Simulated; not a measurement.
## Li5CrCl8: the g tensor from first principles

Wanted: g, the zero-field splitting and the hyperfine couplings of Li5CrCl8.

Main program and level: unnamed code; DFT, PBE+U, plane-wave PAW, PAW set soft_2, collinear spin, scalar-relativistic.

## 1. The structure

It takes space group Cmmm (No. 65, orthorhombic). Conventional cell: a = 7.207 Å, b = 10.116 Å, c = 7.205 Å, α = 90.00°, β = 90.00°, γ = 90.00°. Nearest to Cr lie 6 Cl at 2.36 Å. Nearest to Cl lie 5 Li at 2.47 to 2.51 Å. Nearest to Cl lie 1 Cr at 2.36 Å and 4 Li at 2.64 Å. Nearest to Cl lie 1 Cr at 2.36 Å and 3 Li at 2.54 to 2.55 Å. Nearest to Li lie 6 Cl at 2.51 to 2.55 Å. Nearest to Li lie 6 Cl at 2.47 to 2.64 Å. Farther neighbours and most contacts between anions are not listed.

The structure is a relaxed one from the Materials Project, so its cell can be off by a few per cent.

The primitive cell that is run holds one Cr ion, whose images are parallel to it.

## 2. The main run

One collinear run gives the spin density, also at the nuclei; a second pass then couples the two spin channels by spin-orbit coupling for several directions of the moment, which gives orbital moments and direction energies. U = 3.5 eV on Cr is meant to offset the tendency of semilocal functionals to spread the spin.

The input, input.yaml:

```yaml
crystal:
  lattice:
    - [3.60345876, -5.05802798, 0.0]
    - [3.60345876, 5.05802798, 0.0]
    - [0.0, 0.0, 7.20468289]
  atoms:
    - { symbol: Cr, position: [0.5, 0.5, 0.5], spin: 3.0 }
    - { symbol: Cl, position: [0.74802143, 0.25197857, 0.0] }
    - { symbol: Cl, position: [0.73337521, 0.26662479, 0.5] }
    - { symbol: Cl, position: [0.25197857, 0.74802143, 0.0] }
    - { symbol: Cl, position: [0.73057073, 0.73057073, 0.73195088] }
    - { symbol: Cl, position: [0.26942927, 0.26942927, 0.73195088] }
    - { symbol: Cl, position: [0.26662479, 0.73337521, 0.5] }
    - { symbol: Cl, position: [0.73057073, 0.73057073, 0.26804912] }
    - { symbol: Cl, position: [0.26942927, 0.26942927, 0.26804912] }
    - { symbol: Li, position: [0.5, 0.5, 0.0] }
    - { symbol: Li, position: [0.0, 0.5, 0.2338066] }
    - { symbol: Li, position: [0.5, 0.0, 0.7661934] }
    - { symbol: Li, position: [0.0, 0.5, 0.7661934] }
    - { symbol: Li, position: [0.5, 0.0, 0.2338066] }
magnetization:
  spin_polarized: true
kpoints:
  mp_grid: { grid: [3, 3, 2] }
scf:
  lower_state_search: "off"
  occupations: { method: fermi_dirac, width: 0.01 }
hamiltonian:
  xc: pbe
  hubbard: [{ species: Cr, l: d, u_eff: 3.5 }]
output:
  efg:
    contact_densities: true
    quadrupole_moments_barn: { Cr: -0.15, Cl: -0.08112, Li: -0.0401 }
  forces: true
  eigenstates:
    nscf_kmesh: { grid: [3, 3, 2] }
    top_band: c119
    magnetocrystalline_anisotropy:
      directions: [[1, 0, 0], [0, 1, 0], [0, 0, 1], [1, 1, 0], [1, 0, 1], [0, 1, 1]]
# [... lines on directions and stored grids left out ...]
```

The run is started by

```sh
dft run input.yaml --threads 4 --pin off --max-ram 8192MiB --backend cpu --events-out ev --progress --plain --runs-dir out
```

Numbers of over 12 decimals in the logs are rounded to 6 here.

Log:

```text
[...]
Engine: dft, aarch64-unknown-linux-gnu
Pseudopotentials: kind: paw
Pseudopotential: Cr, paw, valence charge 14, recommended cutoff 420 eV (normal), Cr.paw
Pseudopotential: Cl, paw, valence charge 7, recommended cutoff 420 eV (normal), Cl.paw
Pseudopotential: Li, paw, valence charge 3, recommended cutoff 420 eV (normal), Li.paw
Functional definition: PBE
  parameter kappa = 0.804
  parameter beta = 0.066725
  exchange = pbe_x(kappa = kappa, mu = beta*pi^2/3)
  correlation = pbe_c(beta = beta)
Crystal: 14 atoms, lattice volume = 262.631 Å³
Basis set: ecut = 420 eV, 5093 PW (Γ), exchange–correlation on 90×90×100 points (8 copies of the dense FFT grid, shifted against one another)
Bands: 58, of which v1, the nominal top of the filled ones, is band 43 counted from 1 (42 counted from 0)
Symmetry: 8 space group operations
Space group: Cmmm (ITA 65), of the structure as read, at distance tolerance 6.4e-5 Å
Magnetic group: BNS 65.481 (UNI 579), of the structure as read, at distance tolerance 6.4e-5 Å
k-points: 8 of 18
Non-local potential: Cr, projectors of the file, l = 0: 3, l = 1: 2, l = 2: 3, l = 3: 1
Non-local potential: Cl, projectors of the file, l = 0: 2, l = 1: 2, l = 2: 2
Non-local potential: Li, projectors of the file, l = 0: 3, l = 1: 2, l = 2: 1
PAW form: soft (Blöchl's): semilocal exchange-correlation on the pseudo side does not see the compensation charge
PAW one-centre angular grid: Cr, 590 points (default); XC on 64 Gauss nodes
PAW one-centre angular grid: Cl, 110 points (default); XC on 64 Gauss nodes
PAW one-centre angular grid: Li, 110 points (default); XC on 64 Gauss nodes
Initial density: superposition of atomic densities (chi_scale 0.1, normalization cell, long waves kept (reshape's long-wave potential 0.16 eV rms))
Starting moments: Σ|m| = 3 μB on 1 of 14 sites
Initial wavefunctions: pseudopotential atomic-orbital guess
Functional: x = pbe(κ = 0.804, μ = 0.219515), c = pbe(β = 0.066725)
SCF iter   1: F=—  HF=-13062.711959 eV  |F-HF|=—  |Δ(HF+E_count)|=         —  Δρ=7.24e-2 (↑7.24e-2 ↓4.12e-2)  dr2=5.21e1  dr2_m=7.61e-1  M=3.000 μB ∫|m|=3.886 μB  β_m=0.30  ethr=3.10e-3  ⟨swp⟩=7.9  Hψ=4161  notcnv=0  defer=31
preconditioner: auto → Resta (q_TF=auto, 2.261 Å⁻¹)  ε∞=3.7  [insulator: Δε(μ)=0.278 eV  Ē_g=11.404 eV  σ=0.010 eV  W_gap=1.00  n_scr=56 (ndim 8)  ℏωp=18.8 eV  f_vac=0.011  D(μ)=0.00/eV (n_scr^D=0)  ε∞_Penn≈3.7]
spin=Collinear: Resta preconditioning applied to the charge; magnetization (m = ρ↑ − ρ↓) channel mixes plain (no charge-response kernel on spin).
SCF iter   2: F=—  HF=-13058.273113 eV  |F-HF|=—  |Δ(HF+E_count)|=    4.44e0  Δρ=2.52e-2 (↑2.41e-2 ↓2.52e-2)  dr2=5.94e0  dr2_m=1.60e-1  M=3.000 μB ∫|m|=3.579 μB  β_m=0.30  ethr=3.10e-3  ⟨swp⟩=4.0  Hψ=2122  notcnv=0  defer=141
Mixer restart at iter 2: flushing history
spin-set hold released at iteration 2 (the charge has settled, or the pull on large starting moments outlasts its swing): the magnetisation degrees of freedom join the quasi-Newton model from the next iteration; the mixer history was flushed
SCF iter   3: F=—  HF=-13057.710627 eV  |F-HF|=—  |Δ(HF+E_count)|=   5.62e-1  Δρ=1.36e-2 (↑1.20e-2 ↓1.36e-2)  dr2=9.71e-1  dr2_m=2.29e-1  M=3.000 μB ∫|m|=3.793 μB  β_m=0.38  ethr=3.10e-3  ⟨swp⟩=3.1  Hψ=1780  notcnv=0  defer=144
SCF iter   4: F=—  HF=-13057.921825 eV  |F-HF|=—  |Δ(HF+E_count)|=   2.11e-1  Δρ=7.64e-3 (↑6.81e-3 ↓7.64e-3)  dr2=3.73e-1  dr2_m=6.34e-2  M=3.000 μB ∫|m|=3.772 μB  β_m=0.55  ethr=1.14e-3  ⟨swp⟩=2.5  Hψ=1344  notcnv=0  defer=158
SCF iter   5: F=—  HF=-13058.031842 eV  |F-HF|=—  |Δ(HF+E_count)|=   1.10e-1  Δρ=1.87e-3 (↑1.87e-3 ↓1.05e-3)  dr2=2.99e-2  dr2_m=2.30e-3  M=3.000 μB ∫|m|=3.723 μB  β_m=0.71  ethr=4.39e-4  ⟨swp⟩=2.8  Hψ=1394  notcnv=0  defer=158
SCF iter   6: F=—  HF=-13058.034434 eV  |F-HF|=—  |Δ(HF+E_count)|=   2.59e-3  Δρ=6.81e-4 (↑4.39e-4 ↓6.81e-4)  dr2=3.45e-3  dr2_m=4.55e-4  M=3.000 μB ∫|m|=3.694 μB  β_m=0.86  ethr=3.52e-5  ⟨swp⟩=3.7  Hψ=1693  notcnv=0  defer=156
SCF iter   7: F=—  HF=-13058.036556 eV  |F-HF|=—  |Δ(HF+E_count)|=   2.12e-3  Δρ=2.49e-4 (↑2.49e-4 ↓8.40e-5)  dr2=3.92e-4  dr2_m=2.62e-5  M=3.000 μB ∫|m|=3.666 μB  β_m=0.89  ethr=4.06e-6  ⟨swp⟩=2.3  Hψ=1283  notcnv=0  defer=156
SCF iter   8: F=—  HF=-13058.036695 eV  |F-HF|=—  |Δ(HF+E_count)|=   1.39e-4  Δρ=9.48e-5 (↑9.48e-5 ↓2.57e-5)  dr2=3.42e-5  dr2_m=5.11e-6  M=3.000 μB ∫|m|=3.660 μB  β_m=0.94  ethr=4.61e-7  ⟨swp⟩=2.0  Hψ=1330  notcnv=0  defer=156
SCF iter   9: F=—  HF=-13058.036434 eV  |F-HF|=—  |Δ(HF+E_count)|=   2.61e-4  Δρ=2.72e-5 (↑2.72e-5 ↓7.76e-6)  dr2=3.25e-6  dr2_m=4.09e-7  M=3.000 μB ∫|m|=3.658 μB  β_m=0.97  ethr=4.03e-8  ⟨swp⟩=2.0  Hψ=1176  notcnv=0  defer=156
iter 10 met the thresholds in force, and the SCF goes on: an eigenvalue changes by 0.82 meV, over its tolerance of 0.50 meV (output.eigenvalues, Limitations)
SCF iter  10: F=-13058.036436 eV  HF=-13058.036436 eV  |F-HF|=5.31e-8  |Δ(HF+E_count)|=   2.05e-6  Δρ=3.15e-6 (↑1.71e-6 ↓3.15e-6)  dr2=5.91e-8  dr2_m=4.94e-9  M=3.000 μB ∫|m|=3.658 μB  β_m=0.99  ethr=1.18e-10  ⟨swp⟩=20.7  Hψ=7857  notcnv=0
iter 11 met the thresholds in force, and the SCF goes on: an eigenvalue changes by 0.96 meV, over its tolerance of 0.50 meV (output.eigenvalues, Limitations)
SCF iter  11: F=-13058.036436 eV  HF=-13058.036436 eV  |F-HF|=1.84e-8  |Δ(HF+E_count)|=   8.87e-8  Δρ=2.26e-6 (↑2.26e-6 ↓5.82e-7)  dr2=2.43e-8  dr2_m=2.15e-9  M=3.000 μB ∫|m|=3.658 μB  β_m=1.00  ethr=6.95e-11  ⟨swp⟩=6.1  Hψ=5135  notcnv=0
Mixer restart at iter 11: flushing history
SCF iter  12: F=-13058.036436 eV  HF=-13058.036436 eV  |F-HF|=4.79e-7  |Δ(HF+E_count)|=   8.26e-8  Δρ=7.51e-6 (↑7.51e-6 ↓3.84e-6)  dr2=5.02e-7  dr2_m=8.85e-9  M=3.000 μB ∫|m|=3.658 μB  β_m=1.00  ethr=2.86e-11  ⟨swp⟩=2.9  Hψ=1554  notcnv=0  κ⁻¹=1.0e0(r=1)
SCF iter  13: F=-13058.036436 eV  HF=-13058.036436 eV  |F-HF|=2.20e-9  |Δ(HF+E_count)|=   8.20e-8  Δρ=5.47e-7 (↑5.47e-7 ↓2.59e-7)  dr2=2.72e-9  dr2_m=1.62e-10  M=3.000 μB ∫|m|=3.658 μB  ethr=2.86e-11  ⟨swp⟩=5.2  Hψ=4842  notcnv=0
SCF 1 converged in 13 iterations: F = -13058.036436 eV  dr2 = 2.72e-9
  greatest PAW one-centre occupation: 1.000 electrons in one spin orbital (limit 2), on the Cr atom at site 0 (counted from 0), in its partial waves of l = 0
NSCF: frozen V_eff on 8 k-points
Magnetocrystalline anisotropy: 0 of 8 k-points coupled
Magnetocrystalline anisotropy: 8 of 8 k-points coupled
SCF converged after 13 iterations
an eigenvalue changed by more than its tolerance at an iteration that met the thresholds in force, so the SCF went on 2 times, its first undamped step at iteration 11: the last check found none over its tolerance
Magnetization: 3.0000 μB (44.0000 up, 41.0000 down)
Absolute magnetization: 3.6536 μB (∫|ρ↑−ρ↓|, with the PAW one-centre terms)
Spin contamination: 0.0773 ħ² per cell (⟨S²⟩ above its minimum at these occupations)
Per-site moments (μB) at R_I (Å): [(2.810030, 0.972131), (-0.000925377, 1.017478), (-0.029226, 0.973845), (-0.000925377, 1.017478), (-0.031256, 0.972131), (-0.031256, 0.972131), (-0.029226, 0.973845), (-0.031256, 0.972131), (-0.031256, 0.972131), (0.00231954, 1.034962), (0.0018237, 1.017478), (0.0018237, 1.017478), (0.0018237, 1.017478), (0.0018237, 1.017478)]
Free energy (F): -13058.036436 eV
Harris-Foulkes:  -13058.036436 eV  (|F-HF|=2.20e-9)
Internal energy: -13058.036436 eV  (E = F + TS)
E sigma→0 (E₀):  -13058.036436 eV
Fermi energy:    3.397088 eV
[...]
--- Forces (eV/Å), atoms counted from 1 ---
  atom   1  Cr     0.00000000     0.00000000     0.00000000
  atom   2  Cl     0.00000000    -0.02832906     0.00000000
  atom   3  Cl     0.00000000    -0.18101844     0.00000000
  atom   4  Cl     0.00000000     0.02832906     0.00000000
  atom   5  Cl     0.15199180     0.00000000     0.12569546
  atom   6  Cl    -0.15199180     0.00000000     0.12569546
  atom   7  Cl     0.00000000     0.18101844     0.00000000
  atom   8  Cl     0.15199180     0.00000000    -0.12569546
  atom   9  Cl    -0.15199180     0.00000000    -0.12569546
  atom  10  Li     0.00000000     0.00000000     0.00000000
  atom  11  Li     0.00000000    -0.00000000    -0.01969567
  atom  12  Li    -0.00000000     0.00000000     0.01969567
  atom  13  Li     0.00000000     0.00000000     0.01969567
  atom  14  Li     0.00000000     0.00000000    -0.01969567
  max |Σ_I F_I| component: 5.38e-17 eV/Å
--- PAW observables at the nuclei: V_zz in 10²¹ V/m², potentials from the cell's mean, atoms counted from 1 ---
  atom   1  Cr V_zz =    +0.828575   η = 0.1524   by run symmetry: allowed   C_q = -3.0052 MHz
            electrostatic potential = -2850.759504 V   contact ρ = 76320.448385 e/Å³   contact ρ_s (e/Å³): all electrons -2.207695, valence +3.464164
[...]
atom   5  Cl V_zz =   +10.590843   η = 0.4295   by run symmetry: allowed   C_q = -20.7737 MHz
            electrostatic potential = -1773.137747 V   contact ρ = 24094.526237 e/Å³   contact ρ_s (e/Å³): all electrons -0.044142, valence -0.053577
  atom   6  Cl V_zz =   +10.590843   η = 0.4295   by run symmetry: allowed   C_q = -20.7737 MHz
            electrostatic potential = -1773.137747 V   contact ρ = 24094.526237 e/Å³   contact ρ_s (e/Å³): all electrons -0.044142, valence -0.053577
  atom   7  Cl V_zz =    +9.190171   η = 0.0350   by run symmetry: allowed   C_q = -18.0263 MHz
            electrostatic potential = -1772.891364 V   contact ρ = 24094.539837 e/Å³   contact ρ_s (e/Å³): all electrons -0.030268, valence -0.039238
  atom   8  Cl V_zz =   +10.590843   η = 0.4295   by run symmetry: allowed   C_q = -20.7737 MHz
            electrostatic potential = -1773.137747 V   contact ρ = 24094.526237 e/Å³   contact ρ_s (e/Å³): all electrons -0.044142, valence -0.053577
  atom   9  Cl V_zz =   +10.590843   η = 0.4295   by run symmetry: allowed   C_q = -20.7737 MHz
            electrostatic potential = -1773.137747 V   contact ρ = 24094.526237 e/Å³   contact ρ_s (e/Å³): all electrons -0.044142, valence -0.053577
[...]
--- Band table (eV; the first three rows and the last of 16) ---
[...]
Occupation matrices written to <dir>
```

The job ended after 6.6 min (4 threads of Arm Neoverse N1, shared host; peak memory 1.3 GiB).

The cell carries 3.00 μB, S = 3/2 on each ion. Cr (atom 1) has 6 Cl at 2.36 Å round it and 2.81 μB in its sphere.

Energies and orbital moments by direction:

```csv
direction,energy (meV),orbital moment (μB),on atom 1 (μB)
[1 0 0],0.0000,-0.0224,-0.0230
[0 1 0],0.0157,-0.0212,-0.0215
[0 0 1],0.0058,-0.0224,-0.0229
[1 1 0],0.0078,-0.0218,-0.0222
[1 0 1],0.0029,-0.0224,-0.0230
[0 1 1],0.0108,-0.0218,-0.0222
```

With g(n) = 2.0023 + L(n)/S, L and S summed over the cell's ions (S = 3/2), fitted to a symmetric tensor and averaged over the point group, the principal values are:

```csv
g,axis x,axis y,axis z
1.9873,0.00,0.00,1.00
1.9874,1.00,0.00,0.00
1.9882,0.00,1.00,0.00
```

The direction energies per ion, fitted to a tensor and divided by S(S − 1/2), give D = +0.0685 cm⁻¹ (+2.05 GHz), E = +471 MHz.

Contact couplings, A_iso = (4μ₀/3h) μB g_N μN ρ_s(0)/2S, with the ion's S:

```csv
atom,nucleus,atoms with this value,A_iso (MHz)
1,⁵³Cr,1,27.6
10,⁷Li,1,1.2
5,³⁵Cl,4,-1.0
11,⁷Li,4,0.9
3,³⁵Cl,2,-0.7
2,³⁵Cl,2,0.3
```

The ion's own value rests on core polarisation and comes out too small in this program at this level.

## 3. Cost against result

No level is known beforehand to be right for these quantities, so the functional, U and numerical settings are varied. All functionals run on PAW datasets made for PBE.

Times are on 4 threads of Arm Neoverse N1, shared host.

```csv
run,mesh,time,moment (μB),g₁,g₂,g₃,D (MHz),A_iso ⁵³Cr (MHz),A_iso ⁷Li (MHz)
PBE+U Cr 3.5 eV,3×3×2,6.6 min,3.00,1.9873,1.9874,1.9882,2053,27.6,1.2
PBE,3×3×2,4.9 min,3.00,1.9889,1.9890,1.9897,1075,27.4,1.5
LDA,3×3×2,96 s,3.00,1.9871,1.9872,1.9879,1206,26.8,1.6
r2SCAN,3×3×2,2.4 min,3.00,1.9915,1.9915,1.9921,-738,22.8,1.3
"PBE+U Cr 3.5 eV, coarser mesh",2×2×2,2.5 min,3.00,1.9873,1.9873,1.9881,1832,27.6,1.2
```

## 4. What came out

```json
{
 "spin": "S = 3/2 on Cr (as for Cr³⁺ d³), 6 Cl at 2.36 Å",
 "g": "⊥ 1.9874, ∥ 1.9882",
 "D": "+0.0685 cm⁻¹ (+2.05 GHz)",
 "E": "+471 MHz",
 "A_iso on Cr, atom 1": "27.6 MHz (⁵³Cr)",
 "A_iso on Li, atom 10": "1.2 MHz (⁷Li)",
 "A_iso on Cl, atom 5": "-1.0 MHz (³⁵Cl), unsettled: -1.0 to 0.2 over the runs",
 "A_iso on Li, atom 11": "0.9 MHz (⁷Li)"
}
```

What this shows: As a paramagnet of local spins, Li5CrCl8 has S = 3/2 on each ion and g = ⊥ 1.9874, ∥ 1.9882, with D = +0.0685 cm⁻¹ (+2.05 GHz) (PBE+U Cr 3.5 eV); the run puts the contact coupling on Cr at 28 MHz. The shift is negative: in a shell less than half full the orbital moment opposes the spin. The mean g shift is -0.013 at U = 0 eV and -0.015 at U = 3.5 eV. The run with coarser mesh moves g by 0.0001. Over the levels the principal g values move by up to 0.0044. Over the levels whose D holds up it spans -738 MHz to +0.0685 cm⁻¹ (+2.05 GHz); its main axis isn't the same at all levels. Orbital moments are counted in the atomic spheres alone. The contact coupling of a d ion comes from core polarisation, which the runs underestimate, at times by more than half, by the functional and perhaps by the program's treatment of the core; the orbital part of the hyperfine coupling isn't included. The parallel pattern is a device, not a claim about the crystal's order. In it the couplings also hold the fields sent by neighbouring ions, which cancel in part in other patterns, so they aren't those of a dilute ion. In a concentrated magnet the direction energies also hold anisotropic exchange, and the dipolar anisotropy, which can be as large as this, is left out, so the crystal's easy axis can differ.

[Logs are printed without paths, hosts, clocks, repeated set-up lines and the standing remarks that a program may print on its own settings, such as how far it seeks lower states.]

[Hosts, paths, dates, database ids (printed as entryN), source tags and the programs' standing remarks are cut or masked in the printed files.]

[A later check with an all-electron program, on Mn²⁺ in one crystal, gave about the same coupling, so for Mn the shortfall against experiment is probably not the program's treatment of the core; other ions were not checked so.]
